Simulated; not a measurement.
# LiSnBr3 (model cell, started as cubic perovskite with Sn in the octahedra): a soft mode frozen in, part 2 of 3

Which phase does LiSnBr3 (model cell, started as cubic perovskite with Sn in the octahedra) fall into along its unstable mode, and how much energy does it gain?

DFT PBEsol, scalar-relativistic, plane waves, PAW; PAW set soft_1.

So far, highest frequency on the path or at a solved wavevector (cm⁻¹): step 2 (phonons on a q mesh) 168. Also lowest frequency on the path (cm⁻¹): step 2 -163.

The structure was built from a prototype and need not be the compound's stable phase.

### 4. The mode frozen in, largest atomic shift 0.6 Å

The atoms are moved along the unstable eigenvector, the largest shift by 0.6 Å, with the cell fixed.

Contents of input.yaml:

```yaml
crystal:
  lattice:
    - [5.7117303292, 0.0, 0.0]
    - [0.0, 5.7117303292, 0.0]
    - [0.0, 0.0, 5.7117303292]
  atoms:
    - { symbol: Li, position: [0.0, -0.1050469762, 0.0] }
    - { symbol: Sn, position: [0.5, 0.4993549931, 0.5] }
    - { symbol: Br, position: [0.5, 0.5056087775, 0.0] }
    - { symbol: Br, position: [0.5, -0.0011355218, 0.5] }
    - { symbol: Br, position: [0.0, 0.5056087775, 0.5] }
kpoints:
  mp_grid: { grid: [6, 6, 6] }
hamiltonian:
  xc: pbesol
  pseudopotentials: { kind: paw, paw: { folder: soft_1 }, xc_functional: pbe }
scf:
  occupations: { method: gaussian, width: 0.01 }
output:
  forces: true
  stress: true
  eigenvalues: true
```

The run is started by

```bash
> dft run input.yaml --threads 4 --pin off --max-ram 16384MiB --backend cpu --events-out ev --progress --plain --runs-dir out
```

Numbers of over 12 decimals in the logs are rounded to 6 here.

The log of the run:

```text
[...]
Crystal: 5 atoms, lattice volume = 186.339 Å³
Basis set: ecut = 420 eV, 3743 PW (Γ), exchange–correlation on 80×80×80 points (8 copies of the dense FFT grid, shifted against one another)
Bands: 24, of which v1, the nominal top of the filled ones, is band 19 counted from 1 (18 counted from 0)
Symmetry: 8 space group operations
[...]
k-points: 40 of 216 (time reversal used)
[...]
k-point 0: bands = [... 15 lower, 0.2088, 0.2661, 0.3467, 0.3467, 4.0926, 7.1974, 7.6430, 7.6430, ... 1 higher]
  k-point 1: bands = [... 15 lower, 0.1726, 0.2492, 0.3510, 0.3763, 4.3181, 7.1161, 7.5139, 7.5201, ... 1 higher]
  k-point 2: bands = [... 15 lower, 0.1489, 0.2512, 0.3599, 0.8348, 4.8868, 5.9147, 6.5174, 7.3992, ... 1 higher]
  k-point 39: bands = [... 15 lower, 0.7202, 0.8308, 0.8308, 3.7116, 3.8612, 3.8612, 3.9542, 4.8926, ... 1 higher]
[key lines of the parts left out:]
SCF converged after 9 iterations
Free energy (F): -14366.210971 eV
Fermi energy:    3.786148 eV
P = ⅓ Tr σ = -0.0133 GPa (-0.133 kbar)
```

The job ended after 4.2 s (4 threads of Arm Neoverse V2, shared host; peak memory 0.49 GiB).

Numbers from this step:

```yaml
pressure: -0.01330 GPa
gap_on_the_k_mesh: 0.1496 eV
energy_from_the_undistorted_cell: -24.45 meV/atom
```

The energy, extrapolated to zero smearing, is -24.45 meV/atom against the undistorted cell.

The run ends at a pressure of -0.01 GPa, with forces up to 0.36 eV/Å.

### 5. Energy along the mode, all amplitudes (two of the runs are shown above)

An imaginary frequency means negative curvature, so the energy should fall and then rise again as anharmonic terms take over.

This step gave:

```
depth at the lowest point sampled  : 24.45 meV/atom
largest atomic shift at that point : 0.6 Å
```

The energy from the parent by largest atomic shift:

```tsv
largest atomic shift (Å)	energy from the parent (meV/atom)
0.000	0
0.040	-0.116
0.080	-0.464
0.140	-1.42
0.220	-3.48
0.320	-7.29
0.450	-14.1
0.600	-24.4
```

Displacement at unit largest shift by atom:

```tsv
atom	x (Å)	y (Å)	z (Å)	size
Li1	0.00	-1.00	0.00	1.00
Sn2	0.00	-0.01	0.00	0.01
Br3	0.00	0.05	0.00	0.05
Br4	0.00	-0.01	0.00	0.01
Br5	0.00	0.05	0.00	0.05
```

The lowest of the steps tried is the last one, at 0.6 Å, 24.4 meV/atom below the parent; the bottom of the well need not coincide with a step.

### 6. Relaxing from the distorted cell

Starting from the lowest point found, all atoms and the cell are let go, so that strain and other modes of the same symmetry can join in.

input.yaml, as its differences from that of step 4:

```diff
@@ -22 +22,6 @@
   eigenvalues: true
+relax:
+  adjacent_minimum: "off"
+  f_tol: 0.002
+  max_steps: 120
+  cell: { stress_tol: 0.03 }
```

The log of the run:

```text
[...]
Crystal: 5 atoms, lattice volume = 186.339 Å³
Basis set: ecut = 420 eV, 3743 PW (Γ), exchange–correlation on 80×80×80 points (8 copies of the dense FFT grid, shifted against one another)
Bands: 24, of which v1, the nominal top of the filled ones, is band 19 counted from 1 (18 counted from 0)
Symmetry: 8 space group operations
[...]
k-points: 40 of 216 (time reversal used)
[...]
SCF iter   1: F=—  HF=-14366.740313 eV  |F-HF|=—  |Δ(HF+E_count)|=         —  Δρ=2.24e-2  dr2=1.52e0  ethr=3.10e-3  ⟨swp⟩=7.3  Hψ=5148  notcnv=0
[...]
SCF iter   9: F=-14366.210971 eV  HF=-14366.210971 eV  |F-HF|=2.52e-8  |Δ(HF+E_count)|=   4.76e-7  Δρ=1.46e-6  dr2=1.05e-8  ethr=2.63e-10  ⟨swp⟩=11.4  Hψ=4781  notcnv=0
SCF 1 converged in 9 iterations: F = -14366.210971 eV  dr2 = 1.05e-8
[...]
relax step   1: F+E_penalty+E_count = -14366.21097073 eV  Δ(F+E_penalty+E_count) = +0.000e0 eV  max|allowed force component| = 3.582e-1 eV/Å  Δτ_max = 0.0000 Å  P = -0.013 GPa  Ω = 186.339 Å³  (9 SCF iters, dr2 threshold 1.00e-7 eV, accepted)
Crystal: 5 atoms, lattice volume = 187.122 Å³
[...]
SCF iter   6: F=-14366.332872 eV  HF=-14366.332872 eV  |F-HF|=1.22e-7  |Δ(HF+E_count)|=   8.04e-7  Δρ=5.33e-6  dr2=9.95e-8  ethr=1.32e-9  ⟨swp⟩=7.2  Hψ=4733  notcnv=0
SCF 2 converged in 6 iterations: F = -14366.332872 eV  dr2 = 9.95e-8
relax step   2: F+E_penalty+E_count = -14366.33287183 eV  Δ(F+E_penalty+E_count) = -1.219e-1 eV  max|allowed force component| = 4.541e-1 eV/Å  Δτ_max = 0.1966 Å  P = -0.110 GPa  Ω = 187.122 Å³  energy of the carried Pulay correction = -3.038e-5 eV  (6 SCF iters, dr2 threshold 5.00e-7 eV, accepted)
Crystal: 5 atoms, lattice volume = 187.058 Å³
[...]
SCF iter   6: F=-14366.474168 eV  HF=-14366.474168 eV  |F-HF|=7.18e-8  |Δ(HF+E_count)|=   8.78e-7  Δρ=3.97e-6  dr2=6.82e-8  ethr=1.32e-9  ⟨swp⟩=7.1  Hψ=4309  notcnv=0
SCF 3 converged in 6 iterations: F = -14366.474168 eV  dr2 = 6.82e-8
relax step   3: F+E_penalty+E_count = -14366.47416795 eV  Δ(F+E_penalty+E_count) = -1.413e-1 eV  max|allowed force component| = 4.837e-1 eV/Å  Δτ_max = 0.1945 Å  P = -0.100 GPa  Ω = 187.058 Å³  energy of the carried Pulay correction = -2.789e-5 eV  (6 SCF iters, dr2 threshold 5.00e-7 eV, accepted)
[... from here on, the SCF cycles and remarks between the steps are left out ...]
relax step   4: F+E_penalty+E_count = -14366.60126880 eV  Δ(F+E_penalty+E_count) = -1.271e-1 eV  max|allowed force component| = 4.405e-1 eV/Å  Δτ_max = 0.1985 Å  P = -0.139 GPa  Ω = 187.689 Å³  energy of the carried Pulay correction = -5.225e-5 eV  (6 SCF iters, dr2 threshold 5.00e-7 eV, accepted)
relax step   5: F+E_penalty+E_count = -14366.71201426 eV  Δ(F+E_penalty+E_count) = -1.107e-1 eV  max|allowed force component| = 3.436e-1 eV/Å  Δτ_max = 0.1959 Å  P = -0.001 GPa  Ω = 186.854 Å³  energy of the carried Pulay correction = -1.999e-5 eV  (6 SCF iters, dr2 threshold 5.00e-7 eV, accepted)
relax step   6: F+E_penalty+E_count = -14366.78999335 eV  Δ(F+E_penalty+E_count) = -7.798e-2 eV  max|allowed force component| = 2.242e-1 eV/Å  Δτ_max = 0.1987 Å  P = -0.012 GPa  Ω = 187.349 Å³  energy of the carried Pulay correction = -3.913e-5 eV  (6 SCF iters, dr2 threshold 5.00e-7 eV, accepted)
relax step   7: F+E_penalty+E_count = -14366.84150686 eV  Δ(F+E_penalty+E_count) = -5.151e-2 eV  max|allowed force component| = 1.246e-1 eV/Å  Δτ_max = 0.1950 Å  P = +0.104 GPa  Ω = 187.399 Å³  energy of the carried Pulay correction = -4.108e-5 eV  (6 SCF iters, dr2 threshold 5.00e-7 eV, accepted)
relax step   8: F+E_penalty+E_count = -14366.86321753 eV  Δ(F+E_penalty+E_count) = -2.171e-2 eV  max|allowed force component| = 2.372e-1 eV/Å  Δτ_max = 0.1946 Å  P = +0.268 GPa  Ω = 190.153 Å³  energy of the carried Pulay correction = -1.467e-4 eV  (6 SCF iters, dr2 threshold 5.00e-7 eV, accepted)
relax step   9: F+E_penalty+E_count = -14366.87224132 eV  Δ(F+E_penalty+E_count) = -9.024e-3 eV  max|allowed force component| = 1.127e-1 eV/Å  Δτ_max = 0.1372 Å  P = -0.196 GPa  Ω = 194.385 Å³  energy of the carried Pulay correction = -3.060e-4 eV  (6 SCF iters, dr2 threshold 5.00e-7 eV, accepted)
relax step  10: F+E_penalty+E_count = -14366.87574547 eV  Δ(F+E_penalty+E_count) = -3.504e-3 eV  max|allowed force component| = 1.112e-2 eV/Å  Δτ_max = 0.0138 Å  P = -0.031 GPa  Ω = 193.430 Å³  energy of the carried Pulay correction = -2.704e-4 eV  (5 SCF iters, dr2 threshold 5.00e-7 eV, accepted)
relax step  11: F+E_penalty+E_count = -14366.87645133 eV  Δ(F+E_penalty+E_count) = -7.059e-4 eV  max|allowed force component| = 7.639e-3 eV/Å  Δτ_max = 0.0351 Å  P = -0.003 GPa  Ω = 192.762 Å³  energy of the carried Pulay correction = -2.453e-4 eV  (6 SCF iters, dr2 threshold 5.00e-8 eV, accepted)
relax step  12: F+E_penalty+E_count = -14366.87675156 eV  Δ(F+E_penalty+E_count) = -3.002e-4 eV  max|allowed force component| = 9.752e-3 eV/Å  Δτ_max = 0.0217 Å  P = +0.034 GPa  Ω = 192.530 Å³  energy of the carried Pulay correction = -2.366e-4 eV  (7 SCF iters, dr2 threshold 3.65e-9 eV, accepted)
relax step  13: F+E_penalty+E_count = -14366.87682200 eV  Δ(F+E_penalty+E_count) = -7.044e-5 eV  max|allowed force component| = 3.801e-3 eV/Å  Δτ_max = 0.0126 Å  P = +0.003 GPa  Ω = 192.842 Å³  energy of the carried Pulay correction = -2.483e-4 eV  (6 SCF iters, dr2 threshold 5.94e-9 eV, accepted)
relax step  14: F+E_penalty+E_count = -14366.87682368 eV  Δ(F+E_penalty+E_count) = -1.676e-6 eV  max|allowed force component| = 2.770e-4 eV/Å  Δτ_max = 0.0016 Å  P = -0.000 GPa  Ω = 192.877 Å³  energy of the carried Pulay correction = -2.496e-4 eV  (6 SCF iters, dr2 threshold 9.03e-10 eV, accepted)
[...]
SCF iter   6: F=-14366.877103 eV  HF=-14366.877103 eV  |F-HF|=1.64e-11  |Δ(HF+E_count)|=  2.38e-10  Δρ=4.76e-8  dr2=1.40e-11  ethr=1.00e-12  ⟨swp⟩=5.1  Hψ=4949  notcnv=0
SCF 15 converged in 6 iterations: F = -14366.877103 eV  dr2 = 1.40e-11
relax step  15: F+E_penalty+E_count = -14366.87710262 eV  Δ(F+E_penalty+E_count) = -2.789e-4 eV  max|allowed force component| = 2.172e-4 eV/Å  Δτ_max = 0.0000 Å  P = +0.001 GPa  Ω = 192.877 Å³  stress off target by 1.49e-3 GPa  SCF on the basis re-selected at this cell (its energy is not comparable with the rows above)  (6 SCF iters)
basis re-selected at this cell: Δ(F+E_penalty+E_count) = -2.789e-4 eV, ΔP = +0.001 GPa vs the last step (what re-selecting the basis moved, of the pressure what is left beyond the Pulay correction that the steps carried, after the strain that the cell walked since its last selection, with what the two solves' SCF thresholds leave and, on support functions, any second-order correction that the steps lacked; it is no m [...]
SCF converged after 6 iterations
Free energy (F): -14366.877103 eV
[...]
Internal energy: -14366.877103 eV  (E = F + TS)
E sigma→0 (E₀):  -14366.877103 eV
Fermi energy:    2.970928 eV
[...]
--- Forces (eV/Å), atoms counted from 1 ---
  atom   1  Li    -0.00000000    -0.00001029     0.00000000
  atom   2  Sn     0.00000000     0.00021280    -0.00000000
  atom   3  Br     0.00000000     0.00000727     0.00000000
  atom   4  Br    -0.00000000    -0.00021720     0.00000000
  atom   5  Br     0.00000000     0.00000727    -0.00000000
  max |Σ_I F_I| component: 1.44e-7 eV/Å
--- Stress (GPa, compression-positive) ---
        0.000283      -0.000000       0.000000
       -0.000000       0.001486      -0.000000
        0.000000      -0.000000       0.000283
  P = ⅓ Tr σ = 0.0007 GPa (0.007 kbar)
--- Band table (eV; the first three rows and the last of 40) ---
  k-point 0: bands = [... 15 lower, -0.5157, -0.3833, 0.2366, 0.2366, 4.4277, 6.7025, 6.7025, 7.0906, ... 1 higher]
  k-point 1: bands = [... 15 lower, -0.5646, -0.4118, 0.2192, 0.2390, 4.6519, 6.2826, 6.6131, 7.2506, ... 1 higher]
  k-point 2: bands = [... 15 lower, -0.4323, -0.3002, 0.2438, 0.3095, 5.0224, 5.3316, 6.5760, 7.1849, ... 1 higher]
  k-point 39: bands = [... 15 lower, -0.5739, 0.4571, 0.4571, 2.7442, 3.1978, 3.1978, 3.7321, 5.3867, ... 1 higher]
--- Relaxed structure (14 steps of the walk, 14 accepted, 1 SCFs on fresh bases) ---
  F+E_penalty+E_count = -14366.87710262 eV   max|allowed force component| = 2.172e-4 eV/Å   (the final SCF, on the basis selected at the relaxed cell)
  cell:  # Å, volume = 192.8773 Å³
    - [5.739638, 0, 0]
    - [0, 5.854801, 0.0]
    - [0, 0.0, 5.739638]
  atoms:
    - { symbol: Li, position: [0, -0.383509, 0] }
    - { symbol: Sn, position: [0.5, 0.531080, 0.5] }
    - { symbol: Br, position: [0.5, 0.591280, 0.0] }
    - { symbol: Br, position: [0.5, 0.074259, 0.5] }
    - { symbol: Br, position: [0, 0.591280, 0.5] }
```

It took 58 s on 4 threads; peak memory 0.54 GiB.

The steps of the relaxation:

```tsv
step	energy less that of the first step (eV)	largest force component (eV/Å)	pressure (GPa)	volume (Å³)
1	0.0000	0.3582	-0.01	186.34
2	-0.1219	0.4541	-0.11	187.12
3	-0.2632	0.4837	-0.10	187.06
4	-0.3903	0.4405	-0.14	187.69
5	-0.5010	0.3436	0.00	186.85
6	-0.5790	0.2242	-0.01	187.35
7	-0.6305	0.1246	0.10	187.40
8	-0.6522	0.2372	0.27	190.15
9	-0.6613	0.1127	-0.20	194.38
10	-0.6648	0.0111	-0.03	193.43
11	-0.6655	0.0076	0.00	192.76
12	-0.6658	0.0098	0.03	192.53
13	-0.6659	0.0038	0.00	192.84
14	-0.6659	0.0003	0.00	192.88
15*	-0.6661	0.0002	0.00	192.88
```

Relaxation steps marked * repeat the geometry before them on a plane-wave basis chosen anew for their cell, so energy and pressure can jump there.

The run keeps the 8 symmetry operations that it works with, so distortions that break them were not tested.

```tsv
conventional cell, symmetrised	before	after	change
a (Å)	5.712	5.740	+0.5 %
b (Å)	5.712	5.740	+0.5 %
c (Å)	5.712	5.855	+2.5 %
volume (Å³/atom)	37.27	38.58	+3.5 %
```

The atoms that moved most (Å, as changes of fractional coordinates times the final cell):

```tsv
atom	dx	dy	dz	length
Li1	0.000	-1.630	0.000	1.630
Br3	0.000	0.502	0.000	0.502
Br5	0.000	0.502	0.000	0.502
Br4	0.000	0.441	0.000	0.441
Sn2	0.000	0.186	0.000	0.186
```

The relaxed structure:

```cif
data_structure
_symmetry_space_group_name_H-M 'P 1'
_symmetry_Int_Tables_number 1
_cell_length_a 5.7396
_cell_length_b 5.8548
_cell_length_c 5.7396
_cell_angle_alpha 90.000
_cell_angle_beta 90.000
_cell_angle_gamma 90.000
_cell_volume 192.88
loop_
_atom_site_label
_atom_site_type_symbol
_atom_site_fract_x
_atom_site_fract_y
_atom_site_fract_z
_atom_site_occupancy
Li1 Li 0.00000 0.61649 0.00000 1
Sn2 Sn 0.50000 0.53108 0.50000 1
Br3 Br 0.50000 0.59128 0.00000 1
Br4 Br 0.50000 0.07426 0.50000 1
Br5 Br 0.00000 0.59128 0.50000 1
```

This step gave:

- pressure: 6.84e-4 GPa
- gap on the k-mesh: 0.4535 eV
- volume per atom: 38.58 Å³

The distorted start has space group P4mm; the relaxation ends in P4mm.

### 7. The new phase in its own primitive cell

The relaxed structure is symmetrised, reduced to its primitive cell and relaxed tightly, as its phonons need.

input.yaml, the sections that differ from step 6:

```yaml
crystal:
  lattice:
    - [5.7396382811, 0.0, 0.0]
    - [0.0, 5.7396382811, 0.0]
    - [0.0, 0.0, 5.8548005626]
  atoms:
    - { symbol: Li, position: [0.0, 0.0, 0.3835088986] }
    - { symbol: Sn, position: [0.5, 0.5, 0.4689200614] }
    - { symbol: Br, position: [0.5, 0.0, 0.4087199525] }
    - { symbol: Br, position: [0.5, 0.5, 0.925741085] }
    - { symbol: Br, position: [0.0, 0.5, 0.4087199525] }
scf:
  occupations: { method: fixed }
relax:
  adjacent_minimum: "off"
  f_tol: 0.001
  max_steps: 60
  cell: { stress_tol: 0.01 }
# kpoints, hamiltonian, output: as in step 6
```

The log of the run:

```text
[...]
Crystal: 5 atoms, lattice volume = 192.877 Å³
Basis set: ecut = 420 eV, 3775 PW (Γ), exchange–correlation on 80×80×80 points (8 copies of the dense FFT grid, shifted against one another)
Bands: 24, of which v1, the nominal top of the filled ones, is band 19 counted from 1 (18 counted from 0)
Symmetry: 8 space group operations
[...]
k-points: 40 of 216 (time reversal used)
[...]
--- Relaxed structure (1 steps of the walk, 1 accepted, 1 SCFs on fresh bases) ---
[...]
cell:  # Å, volume = 192.8773 Å³
    - [5.7396382811, 0.0, 0.0]
    - [0.0, 5.7396382811, 0.0]
    - [0.0, 0.0, 5.8548005626]
  atoms:
    - { symbol: Li, position: [0.0, 0.0, 0.383509] }
    - { symbol: Sn, position: [0.5, 0.5, 0.468920] }
    - { symbol: Br, position: [0.5, 0.0, 0.408720] }
    - { symbol: Br, position: [0.5, 0.5, 0.925741] }
    - { symbol: Br, position: [0.0, 0.5, 0.408720] }
[key lines of the parts left out:]
SCF converged after 6 iterations
Free energy (F): -14366.877103 eV
Fermi energy:    2.744242 eV
P = ⅓ Tr σ = 0.0007 GPa (0.007 kbar)
```

Wall time 9 s (4 threads); peak memory 0.53 GiB; 35 s of CPU time.

Little changed from the start: no atom moved by 0.005 Å and no cell edge by 0.1 %.

This step gave:

```
pressure           : 6.85e-4 GPa
direct gap on mesh : 0.4535 eV
```

The largest force component left is 0.22 meV/Å and the pressure is 0.001 GPa, within the tolerances set. The cell now holds 38.58 Å³/atom.

(Part 2 of 3 ends here.)

[Logs are printed without paths, hosts, clocks, repeated set-up lines and the standing remarks that a program may print on its own settings, such as how far it seeks lower states.]

[Hosts, paths, dates, database ids (printed as entryN), source tags and the programs' standing remarks are cut or masked in the printed files.]
